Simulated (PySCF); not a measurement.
Gas-phase reaction: 2 SiH₂F + SiF₂ + 2 F₂O ⇌ SiH₂F₂ + 2 SiF₃OH

Energies from PySCF (xtb for GFN2), thermal terms from the rigid-rotor harmonic-oscillator model, ideal gas at 1 bar. † marks an energy on the PBE0/def2-TZVP geometry and frequencies; other levels use their own. MP2 freezes the core. Open shells (unrestricted): SiH₂F (multiplicity 2); the rest are closed-shell singlets. GFN2 has no spin-polarisation term. B3LYP is the form with VWN-RPA correlation. SiH₂F, SiF₃OH: computed as isolated molecules; such fragments, hydroxides, amides, oligomers or adducts are transient or little studied in the gas. MP2 isn't extrapolated to the basis-set limit; its ΔH°(298 K) is -2870.6 kJ in def2-SVP and -3017.9 kJ in def2-TZVPP. The harmonic model lacks anharmonicity and excited electronic states, which grow with temperature; levels with a mode under 35 cm⁻¹ are left out. Internal rotation in SiF₃OH is treated as a harmonic vibration of one conformer, which makes the entropy rough.

ΔH° and ΔS° at 298 K: B3LYP/def2-TZVP† -2773 kJ, -354 J/K; GFN2-xTB -2501 kJ, -335 J/K; MP2/def2-SVP† -2871 kJ, -354 J/K.

Question: With the heat capacities included, give log10 K (1 bar) at 600, 1000, 1200, 1800, 2500 K from B3LYP/def2-TZVP†, GFN2-xTB, MP2/def2-SVP†.

Answer: 
```json
[
 {"T (K)": "600", "B3LYP/def2-TZVP†": "223.1", "GFN2-xTB": "200.3", "MP2/def2-SVP†": "231.6"},
 {"T (K)": "1000", "B3LYP/def2-TZVP†": "126.8", "GFN2-xTB": "113.5", "MP2/def2-SVP†": "131.9"},
 {"T (K)": "1200", "B3LYP/def2-TZVP†": "102.8", "GFN2-xTB": "91.9", "MP2/def2-SVP†": "107.1"},
 {"T (K)": "1800", "B3LYP/def2-TZVP†": "63.0", "GFN2-xTB": "56.0", "MP2/def2-SVP†": "65.8"},
 {"T (K)": "2500", "B3LYP/def2-TZVP†": "40.8", "GFN2-xTB": "36.0", "MP2/def2-SVP†": "42.8"}
]
```
